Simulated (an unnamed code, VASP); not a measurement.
# Pb2C in two plane-wave programs, part 2 of 2

Wanted: the spread between two codes on one cell, functional and k mesh. The cell is generated by rule, not measured, and may not be a known phase. The cell is taken from a series of runs on this material, whose earlier steps may have relaxed, scaled, displaced or heated it; both programs get it as it stands.

VASP 6.6.1 and the unnamed code.

So far: Starting point; VASP: zone-centre phonons, PBEsol.

### 2. VASP: zone-centre phonons, PBEsol (continued)

Level of this step: PBEsol; plane waves and PAW (C, Pb_d); invented cell (VASP).

Numbers of over 12 decimals in the logs are rounded to 6 here.

From OUTCAR (step 2):

```text
ion  position               nearest neighbor table
   1  0.000  0.000  0.000-   4 2.26   6 2.26   5 2.35   3 2.35
   2  0.500  0.500  0.500-   4 2.26   6 2.26   5 2.35   3 2.35
   3  0.250  0.250  0.250-   1 2.35   2 2.35   5 3.66   5 3.66   4 3.76   6 3.76   4 3.76   6 3.76
                             6 3.76   4 3.76   6 3.76   4 3.76   5 3.87   5 3.87
   4  0.750  0.750  0.250-   1 2.26   2 2.26   6 3.66   6 3.66   5 3.76   3 3.76   3 3.76   5 3.76
                             5 3.76   3 3.76   5 3.76   3 3.76   6 3.87   6 3.87
   5  0.750  0.250  0.750-   1 2.35   2 2.35   3 3.66   3 3.66   4 3.76   4 3.76   4 3.76   6 3.76
                             4 3.76   6 3.76   6 3.76   6 3.76   3 3.87   3 3.87
   6  0.250  0.750  0.750-   1 2.26   2 2.26   4 3.66   4 3.66   3 3.76   3 3.76   3 3.76   5 3.76
                             3 3.76   5 3.76   5 3.76   5 3.76   4 3.87   4 3.87

  LATTYP: Found a base centered orthorhombic cell.
 ALAT       =     7.3226184580
 B/A-ratio  =     1.0579332598
 C/A-ratio  =     0.7247645181

 Subroutine GETGRP returns: Found  8 space group operations
 (whereof  4 operations were pure point group operations)

The static configuration has the point symmetry C_2v.
 The point group associated with its full space group is D_2h.

 Found     52 irreducible k-points:

   k-points           NKPTS =     52   k-points in BZ     NKDIM =     52   number of bands    NBANDS=     39

   dimension x,y,z NGX =    48 NGY =   42 NGZ =   48
   dimension x,y,z NGXF=    96 NGYF=   84 NGZF=   96

   ENCUT  =  600.0 eV  44.10 Ry    6.64 a.u.  10.65 10.60 10.65*2*pi/ulx,y,z

   NELECT =      64.0000    total number of electrons

 k-points in reciprocal lattice and weights: Automatic mesh
   0.00000000  0.00000000  0.00000000       0.005
   0.16666667  0.00000000  0.00000000       0.019
   0.33333333  0.00000000  0.00000000       0.019
   0.50000000  0.00000000 -0.00000000       0.009
   0.00000000  0.16666667  0.00000000       0.009
   0.16666667  0.16666667  0.00000000       0.037
   0.33333333  0.16666667  0.00000000       0.037
   0.50000000  0.16666667 -0.00000000       0.019
   0.00000000  0.33333333  0.00000000       0.009
[...]
0.50000000  0.33333333  0.50000000       0.009
   0.50000000  0.50000000  0.50000000       0.005

 average (electrostatic) potential at core
       1 -50.0247       2 -50.0247       3 -91.1758       4 -91.3320       5 -91.1758
       6 -91.3320

 Eigenvectors and eigenvalues of the dynamical matrix
 ----------------------------------------------------

   1 f  =   12.107045 THz    76.070809 2PiTHz  403.847562 cm-1    50.070694 meV
             X         Y         Z           dx          dy          dz
      0.000000  0.001917  0.000000    -0.466996   -0.000000    0.466996
      2.738922  2.651670  2.738922    -0.466996   -0.000000    0.466996
      1.369461  1.326794  1.369461    -0.019833   -0.000000    0.019833
      4.033390  3.980381  1.444454     0.131977    0.167952   -0.131977
      4.108383  1.326794  4.108383    -0.019833    0.000000    0.019833
      1.444454  3.980381  4.033390     0.131977   -0.167952   -0.131977

   2 f  =   10.638544 THz    66.843942 2PiTHz  354.863622 cm-1    43.997462 meV
             X         Y         Z           dx          dy          dz
      0.000000  0.001917  0.000000     0.000000   -0.648304   -0.000000
      2.738922  2.651670  2.738922     0.000000   -0.648304   -0.000000
      1.369461  1.326794  1.369461     0.086455    0.053550    0.086455
      4.033390  3.980381  1.444454     0.160281    0.102500   -0.160281
      4.108383  1.326794  4.108383    -0.086455    0.053550   -0.086455
      1.444454  3.980381  4.033390    -0.160281    0.102500    0.160281

   3 f  =    9.606796 THz    60.361277 2PiTHz  320.448207 cm-1    39.730496 meV
             X         Y         Z           dx          dy          dz
      0.000000  0.001917  0.000000    -0.462134   -0.000000   -0.462134
      2.738922  2.651670  2.738922    -0.462134   -0.000000   -0.462134
      1.369461  1.326794  1.369461     0.146663    0.165321    0.146663
      4.033390  3.980381  1.444454    -0.035450    0.000000   -0.035450
      4.108383  1.326794  4.108383     0.146663   -0.165321    0.146663
      1.444454  3.980381  4.033390    -0.035450    0.000000   -0.035450

   4 f  =    6.976305 THz    43.833419 2PiTHz  232.704495 cm-1    28.851667 meV
             X         Y         Z           dx          dy          dz
      0.000000  0.001917  0.000000     0.500000   -0.000000   -0.500000
      2.738922  2.651670  2.738922    -0.500000    0.000000    0.500000
      1.369461  1.326794  1.369461    -0.000000   -0.000000   -0.000000
      4.033390  3.980381  1.444454     0.000000   -0.000000    0.000000
      4.108383  1.326794  4.108383     0.000000   -0.000000    0.000000
      1.444454  3.980381  4.033390    -0.000000    0.000000    0.000000

   5 f  =    6.937713 THz    43.590939 2PiTHz  231.417208 cm-1    28.692064 meV
             X         Y         Z           dx          dy          dz
      0.000000  0.001917  0.000000    -0.000000   -0.707107    0.000000
      2.738922  2.651670  2.738922     0.000000    0.707107   -0.000000
      1.369461  1.326794  1.369461    -0.000000    0.000000   -0.000000
      4.033390  3.980381  1.444454     0.000000    0.000000    0.000000
      4.108383  1.326794  4.108383    -0.000000    0.000000    0.000000
      1.444454  3.980381  4.033390    -0.000000    0.000000    0.000000

   6 f  =    6.064307 THz    38.103166 2PiTHz  202.283514 cm-1    25.079948 meV
             X         Y         Z           dx          dy          dz
      0.000000  0.001917  0.000000    -0.500000    0.000000   -0.500000
      2.738922  2.651670  2.738922     0.500000   -0.000000    0.500000
      1.369461  1.326794  1.369461     0.000000   -0.000000   -0.000000
      4.033390  3.980381  1.444454     0.000000   -0.000000    0.000000
      4.108383  1.326794  4.108383     0.000000   -0.000000   -0.000000
      1.444454  3.980381  4.033390    -0.000000   -0.000000    0.000000

   7 f  =    3.972560 THz    24.960330 2PiTHz  132.510332 cm-1    16.429180 meV
             X         Y         Z           dx          dy          dz
      0.000000  0.001917  0.000000     0.000000   -0.056195   -0.000000
      2.738922  2.651670  2.738922     0.000000   -0.056195    0.000000
      1.369461  1.326794  1.369461     0.319118    0.301712    0.319118
      4.033390  3.980381  1.444454    -0.244056   -0.288119    0.244056
      4.108383  1.326794  4.108383    -0.319118    0.301712   -0.319118
      1.444454  3.980381  4.033390     0.244056   -0.288119   -0.244056

   8 f  =    0.663279 THz     4.167502 2PiTHz   22.124592 cm-1     2.743099 meV
             X         Y         Z           dx          dy          dz
      0.000000  0.001917  0.000000     0.000000    0.000000   -0.000000
      2.738922  2.651670  2.738922     0.000000   -0.000000   -0.000000
      1.369461  1.326794  1.369461     0.423324    0.000000   -0.423324
      4.033390  3.980381  1.444454    -0.266077    0.000000   -0.266077
      4.108383  1.326794  4.108383    -0.423324   -0.000000    0.423324
      1.444454  3.980381  4.033390     0.266077    0.000000    0.266077

   9 f  =    0.026965 THz     0.169425 2PiTHz    0.899451 cm-1     0.111518 meV
             X         Y         Z           dx          dy          dz
      0.000000  0.001917  0.000000    -0.085789    0.000000    0.085789
      2.738922  2.651670  2.738922    -0.085789    0.000000    0.085789
      1.369461  1.326794  1.369461    -0.341204    0.000000    0.341204
      4.033390  3.980381  1.444454    -0.355275    0.000693    0.355275
      4.108383  1.326794  4.108383    -0.341204    0.000000    0.341204
      1.444454  3.980381  4.033390    -0.355275   -0.000693    0.355275

  10 f  =    0.006408 THz     0.040265 2PiTHz    0.213760 cm-1     0.026503 meV
             X         Y         Z           dx          dy          dz
      0.000000  0.001917  0.000000     0.000000   -0.118449    0.000000
      2.738922  2.651670  2.738922     0.000000   -0.118449    0.000000
      1.369461  1.326794  1.369461     0.002349   -0.496560    0.002349
      4.033390  3.980381  1.444454    -0.001425   -0.489268    0.001425
      4.108383  1.326794  4.108383    -0.002349   -0.496560   -0.002349
      1.444454  3.980381  4.033390     0.001425   -0.489268   -0.001425

  11 f  =    0.001062 THz     0.006670 2PiTHz    0.035412 cm-1     0.004390 meV
             X         Y         Z           dx          dy          dz
      0.000000  0.001917  0.000000    -0.083894   -0.000000   -0.083894
      2.738922  2.651670  2.738922    -0.083894   -0.000000   -0.083894
      1.369461  1.326794  1.369461    -0.348289   -0.000656   -0.348289
      4.033390  3.980381  1.444454    -0.348793   -0.000000   -0.348793
      4.108383  1.326794  4.108383    -0.348289    0.000656   -0.348289
      1.444454  3.980381  4.033390    -0.348793   -0.000000   -0.348793

  12 f/i=    0.702341 THz     4.412941 2PiTHz   23.427587 cm-1     2.904649 meV
             X         Y         Z           dx          dy          dz
      0.000000  0.001917  0.000000    -0.000000   -0.028149   -0.000000
      2.738922  2.651670  2.738922    -0.000000   -0.028149   -0.000000
      1.369461  1.326794  1.369461    -0.261046    0.399074   -0.261046
      4.033390  3.980381  1.444454     0.145613   -0.401561   -0.145613
      4.108383  1.326794  4.108383     0.261046    0.399074    0.261046
      1.444454  3.980381  4.033390    -0.145613   -0.401561    0.145613

  13 f/i=    1.066352 THz     6.700090 2PiTHz   35.569687 cm-1     4.410077 meV
             X         Y         Z           dx          dy          dz
      0.000000  0.001917  0.000000     0.040620   -0.000000    0.040620
      2.738922  2.651670  2.738922     0.040620   -0.000000    0.040620
      1.369461  1.326794  1.369461    -0.177859    0.614398   -0.177859
      4.033390  3.980381  1.444454     0.167254   -0.000000    0.167254
      4.108383  1.326794  4.108383    -0.177859   -0.614398   -0.177859
      1.444454  3.980381  4.033390     0.167254   -0.000000    0.167254
    [... 43 further lines ...]
      4.108383  1.326794  4.108383     0.269330   -0.016454    0.269330
      1.444454  3.980381  4.033390     0.378869    0.076466   -0.378869

 ELASTIC MODULI CONTR FROM IONIC RELAXATION (kBar)
 Direction    XX          YY          ZZ          XY          YZ          ZX
 --------------------------------------------------------------------------------
 XX          -2.7887     -5.0204     -2.7887     -0.0000     -0.0000      8.1076
 YY          -5.0204     -9.0378     -5.0204     -0.0000     -0.0000     14.5956
 ZZ          -2.7887     -5.0204     -2.7887     -0.0000     -0.0000      8.1076
 XY          -0.0000     -0.0000     -0.0000    -33.8308     13.7834      0.0000
 YZ          -0.0000     -0.0000     -0.0000     13.7834    -33.7169      0.0000
 ZX           8.1076     14.5956      8.1076      0.0000      0.0000    -23.5710
 --------------------------------------------------------------------------------
```

### 3. The unnamed code: zone-centre phonons, PBEsol

The unnamed code runs on its default PAW (the set named soft_2) files.

The same cell, functional, mesh and smearing now go to the unnamed code, which takes its cutoff from its data sets.

input.yaml reads:

```yaml
crystal:
  lattice:
    - [5.3278587033, 0.0, 0.1499855356]
    - [0.0, 5.3071740376, 0.0]
    - [0.1499855356, 0.0, 5.3278587033]
  atoms:
    - { symbol: C, position: [0.0, 0.0003611861, 0.0] }
    - { symbol: C, position: [0.5, 0.4996388139, 0.5] }
    - { symbol: Pb, position: [0.25, 0.25, 0.25] }
    - { symbol: Pb, position: [0.75, 0.75, 0.25] }
    - { symbol: Pb, position: [0.75, 0.25, 0.75] }
    - { symbol: Pb, position: [0.25, 0.75, 0.75] }
kpoints:
  mp_grid: { grid: [6, 6, 6] }
hamiltonian:
  xc: pbesol
scf:
  occupations: { method: methfessel_paxton, width: 0.15 }
output:
  eigenvalues: true
phonons:
  method: dfpt
```

Started as:

```sh
dft run input.yaml --threads 8 --pin off --max-ram 14336MiB --backend cpu --events-out ev --progress --plain --runs-dir out
```

Log:

```text
Engine: dft, aarch64-unknown-linux-gnu
Pseudopotentials: kind: paw
Pseudopotential: C, paw, valence charge 4, recommended cutoff 420 eV (normal), C.paw
Pseudopotential: Pb, paw, valence charge 14, recommended cutoff 420 eV (normal), Pb.paw
Functional definition: PBEsol
  exchange = pbesol_x
  correlation = pbesol_c
Crystal: 6 atoms, lattice volume = 150.530 Å³
Basis set: ecut = 420 eV, 2909 PW (Γ), exchange–correlation on 72×72×72 points (8 copies of the dense FFT grid, shifted against one another)
Bands: 39, of which v1, the nominal top of the filled ones, is band 32 counted from 1 (31 counted from 0)
Symmetry: 8 space group operations
k-points: 112 of 216 (irreducible under 1 space group operation, time reversal used)
Non-local potential: C, projectors of the file, l = 0: 2, l = 1: 2, l = 2: 1
Non-local potential: Pb, projectors of the file, l = 0: 2, l = 1: 2, l = 2: 2, l = 3: 2
PAW form: soft (Blöchl's): semilocal exchange-correlation on the pseudo side does not see the compensation charge
PAW frozen core: C, regenerated for the run's functional, and the local potential with it (the file was generated under x = pbe(κ = 0.804, μ = 0.219515), c = pbe(β = 0.066725))
PAW frozen core: Pb, regenerated for the run's functional, and the local potential with it (the file was generated under x = pbe(κ = 0.804, μ = 0.219515), c = pbe(β = 0.066725))
PAW one-centre angular grid: C, 110 points (default); XC on 64 Gauss nodes
PAW one-centre angular grid: Pb, 590 points (default); XC on 64 Gauss nodes
Initial density: superposition of atomic densities (neutral atoms: chi_scale 0, normalization atom), corrected by the library's trained network
Initial wavefunctions: pseudopotential atomic-orbital guess
Functional: x = pbesol(κ = 0.804, μ = 0.123457), c = pbesol(β = 0.046)
SCF iter   1: F=—  HF=-47504.243148 eV  |F-HF|=—  |Δ(HF+E_count)|=         —  Δρ=1.01e-2  dr2=2.64e-1  ethr=1.77e-3  ⟨swp⟩=10.0  Hψ=20992  notcnv=0
preconditioner: auto → Kerker (q_TF=auto, 2.366 Å⁻¹)  [metal: Δε(μ)=0.035 eV  Ē_g=14.633 eV  σ=0.150 eV  W_gap=0.20  n_scr=30 (ndim 8)  ℏωp=24.2 eV  f_vac=0.000  D(μ)=3.10/eV (n_scr^D=18)]
SCF iter   2: F=—  HF=-47504.202001 eV  |F-HF|=—  |Δ(HF+E_count)|=   4.11e-2  S|Δr|=    0.00e0  Δρ=4.40e-3  dr2=5.58e-2  ethr=4.13e-4  ⟨swp⟩=1.1  Hψ=5297  notcnv=0
SCF iter   3: F=—  HF=-47504.191493 eV  |F-HF|=—  |Δ(HF+E_count)|=   1.05e-2  S|Δr|=    0.00e0  Δρ=7.00e-4  dr2=7.77e-4  ethr=8.73e-5  ⟨swp⟩=2.0  Hψ=5191  notcnv=0
SCF iter   4: F=—  HF=-47504.191472 eV  |F-HF|=—  |Δ(HF+E_count)|=   2.08e-5  S|Δr|=    0.00e0  Δρ=1.29e-4  dr2=3.10e-5  ethr=1.21e-6  ⟨swp⟩=2.0  Hψ=5581  notcnv=0
SCF iter   5: F=—  HF=-47504.191479 eV  |F-HF|=—  |Δ(HF+E_count)|=   6.91e-6  S|Δr|=    0.00e0  Δρ=4.02e-5  dr2=3.82e-6  ethr=4.85e-8  ⟨swp⟩=2.9  Hψ=8251  notcnv=0
SCF iter   6: F=—  HF=-47504.191478 eV  |F-HF|=—  |Δ(HF+E_count)|=   1.12e-6  S|Δr|=    0.00e0  Δρ=9.21e-6  dr2=2.74e-7  ethr=5.97e-9  ⟨swp⟩=2.0  Hψ=5060  notcnv=0
SCF iter   7: F=—  HF=-47504.191478 eV  |F-HF|=—  |Δ(HF+E_count)|=   2.06e-8  S|Δr|=    0.00e0  Δρ=3.86e-6  dr2=5.52e-8  ethr=4.29e-10  ⟨swp⟩=3.0  Hψ=8143  notcnv=0
SCF iter   8: F=—  HF=-47504.191478 eV  |F-HF|=—  |Δ(HF+E_count)|=   7.04e-9  S|Δr|=    0.00e0  Δρ=1.46e-6  dr2=5.69e-9  ethr=8.63e-11  ⟨swp⟩=2.9  Hψ=7854  notcnv=0
SCF iter   9: F=—  HF=-47504.191478 eV  |F-HF|=—  |Δ(HF+E_count)|=  6.48e-10  S|Δr|=    0.00e0  Δρ=3.70e-7  dr2=3.47e-10  ethr=8.89e-12  ⟨swp⟩=2.1  Hψ=5394  notcnv=0
SCF iter  10: F=—  HF=-47504.191478 eV  |F-HF|=—  |Δ(HF+E_count)|=  3.64e-11  S|Δr|=    0.00e0  Δρ=1.09e-7  dr2=2.07e-11  ethr=1.00e-12  ⟨swp⟩=2.4  Hψ=5385  notcnv=0
SCF iter  11: F=-47504.191478 eV  HF=-47504.191478 eV  |F-HF|=2.18e-11  |Δ(HF+E_count)|=  7.28e-12  S|Δr|=    0.00e0  Δρ=2.45e-8  dr2=1.24e-12  ethr=1.00e-12  ⟨swp⟩=13.7  Hψ=26088  notcnv=0
SCF 1 converged in 11 iterations: F = -47504.191478 eV  dr2 = 1.24e-12
  greatest PAW one-centre occupation: 0.979 electrons in one spin orbital (limit 2), on the Pb atom at site 5 (counted from 0), in its partial waves of l = 2
DFPT response loops at Γ: preconditioner auto → Kerker (q_TF=auto, 2.366 Å⁻¹) (partly filled bands, converged f_vac=0.000); β = 1.00, the filter's whole step (`scf.mixing.beta` (0.50) is not read by the response loops under this deck's `scf.mixing.preconditioner`; to damp them name `kerker` or `kerker_dos`, under which they read `scf.mixing.beta`, and type it under 1.00, their step now; both keys bind the ground state too); Broyden in place of MSR1
SCF converged after 11 iterations
Stability not checked: this state was not tested for a lower state beside it, because cold or Methfessel-Paxton smearing, or corrected tetrahedra, fill the levels in a way that the test cannot read (fill_not_monotonic; see scf.lower_state_search)
Free energy (F): -47504.191478 eV
Harris-Foulkes:  -47504.191478 eV  (|F-HF|=2.18e-11)
Internal energy: -47504.193068 eV  (E = F + TS)
E sigma→0 (E₀):  -47504.191875 eV
Entropy (-TS):   0.001590 eV (0.265 meV/atom)
Fermi energy:    9.003715 eV
Step filling:    the computed levels leave a gap of 0.0000 eV = 0.0 smearing widths at the electron count; against every level under it full and every level over it empty, smearing changes F+E_penalty+E_count by +0.997 meV and its σ→0 estimate by +0.599 meV
--- Per-component energies (eV) ---
  E_band       = -225.565512
  E_kinetic    = 1321.016289
  E_local      = -4681.869048  (includes V_loc(G=0)·N_el)
  E_nonlocal   = 1465.465995
  E_hartree    = 1837.354292
  E_xc         = -964.322180
  E_vxc        = -640.779402  (∫ρ·V_xc dr)
  E_paw        = -41218.399396  (= ΣΔE_a)
  E_vpaw       = -1364.108108  (= ΣTr[D̂ρ^β])
  E_aug_tail   = 0.000199  (compensation charges beyond the density's cutoff)
  E_ewald      = -5263.729886
  E_core_change = 0.290667  (= ΣΔE_core)
  E_smearing   = 0.001590  (= −TS)
  E_closure    = -0.000000  (closes the sum)
  Σ components = -47504.191478   (vs F -47504.191478, Δ=0.00e0)
--- Band table (eV; the first three rows and the last of 112) ---
  k-point 0: bands = [... 28 lower, 5.5911, 6.4237, 6.4561, 10.2374, 10.3908, 10.5738, 10.5953, 10.8367, ... 3 higher]
  k-point 1: bands = [... 28 lower, 6.4056, 6.6231, 6.9160, 9.7854, 9.8168, 10.2159, 10.2870, 11.2304, ... 3 higher]
  k-point 2: bands = [... 28 lower, 7.1445, 7.5556, 8.1533, 9.0506, 9.3085, 9.4840, 9.7657, 10.9924, ... 3 higher]
  k-point 111: bands = [... 28 lower, 6.6694, 8.6717, 8.7410, 8.7419, 10.0419, 10.2787, 10.4791, 12.4488, ... 3 higher]
--- Phonons (Γ-DFPT): 6 representative perturbations + reference, on 112 of 216 k-points (Σ response iterations 22) ---
  k mesh reduced under 1 symmetry operation, with k and −k counted as one. Each operation leaves every solved perturbation unchanged. A smaller set is not used because it would not reduce the number of displacements times k-points to solve
  ASR residual: 1.993e-5 → 0.000e0 eV/Å²; symmetrization residual: 3.571e-6 eV/Å²
  ASR residual per site (eV/Å²): 1.56e-5 1.56e-5 1.94e-5 1.99e-5 1.94e-5 1.99e-5
  Γ frequencies (cm⁻¹): -68.17 -59.73 -59.25 -44.38 -42.18 -35.71 -24.69 0.00 0.00 0.00 21.41 132.49 200.87 233.51 233.58 320.63 354.88 404.43
  non-analytic LO–TO correction: not included (Born effective charges unavailable; polar crystals: no LO–TO splitting at Γ)
```

It took 68 s on 8 threads of Arm Neoverse V2, shared host.

### 4. Comparison

Known differences besides the potentials themselves: the cutoff is 420 eV in the unnamed code and 600 eV in VASP; the unnamed code makes its cores anew for this functional, VASP keeps those of its PBE data sets. Total energies have different zeros and are not compared.

Both answers:

| quantity | unnamed code | VASP | difference |
| --- | --- | --- | --- |
| optical mode 1 (imaginary, printed as negative) (cm⁻¹) | -68.2 | -67.4 | -0.7 |
| optical mode 2 (imaginary, printed as negative) (cm⁻¹) | -59.7 | -59.5 | -0.2 |
| optical mode 3 (imaginary, printed as negative) (cm⁻¹) | -59.2 | -58.9 | -0.3 |
| optical mode 4 (imaginary, printed as negative) (cm⁻¹) | -44.4 | -43.5 | -0.8 |
| optical mode 5 (imaginary, printed as negative) (cm⁻¹) | -42.2 | -42.4 | +0.2 |
| optical mode 6 (imaginary, printed as negative) (cm⁻¹) | -35.7 | -35.6 | -0.1 |
| optical mode 7 (imaginary, printed as negative) (cm⁻¹) | -24.7 | -23.4 | -1.3 |
| optical mode 8 (cm⁻¹) | 21.4 | 22.1 | -0.7 |
| optical mode 9 (cm⁻¹) | 132.5 | 132.5 | -0.02 % |
| optical mode 10 (cm⁻¹) | 200.9 | 202.3 | -0.70 % |
| optical mode 11 (cm⁻¹) | 233.5 | 231.4 | +0.90 % |
| optical mode 12 (cm⁻¹) | 233.6 | 232.7 | +0.38 % |
| optical mode 13 (cm⁻¹) | 320.6 | 320.4 | +0.06 % |
| optical mode 14 (cm⁻¹) | 354.9 | 354.9 | +0.00 % |
| optical mode 15 (cm⁻¹) | 404.4 | 403.8 | +0.14 % |

Modes are paired by rising frequency, not by their patterns, so a pair may set unlike modes beside each other; they are those without the splitting of longitudinal modes.

### 5. What came out

```json
{
  "r.m.s. difference of the optical zone-centre modes, each program's sorted by frequency (zone-centre phonons, PBEsol)": "0.86 cm⁻¹",
  "difference in optical mode 11 (zone-centre phonons, PBEsol)": "+0.9 %"
}
```

In words: The r.m.s. difference of the optical zone-centre modes, each program's sorted by frequency is 0.86 cm⁻¹ (zone-centre phonons, PBEsol). Among the rows given in per cent, the largest difference of the zone-centre phonons, PBEsol pair is in optical mode 11, +0.9 %. How closely two codes agree says nothing of how well the functional describes the real material.

[Lines on the potential files, build, host, timing and source positions are cut from VASP's logs without a mark.]

[Logs are printed without paths, hosts, clocks, repeated set-up lines and the standing remarks that a program may print on its own settings, such as how far it seeks lower states.]

[Hosts, paths, dates, database ids (printed as entryN), source tags and the programs' standing remarks are cut or masked in the printed files.]

[VASP runs that did not converge can be left out without a line of their own.]
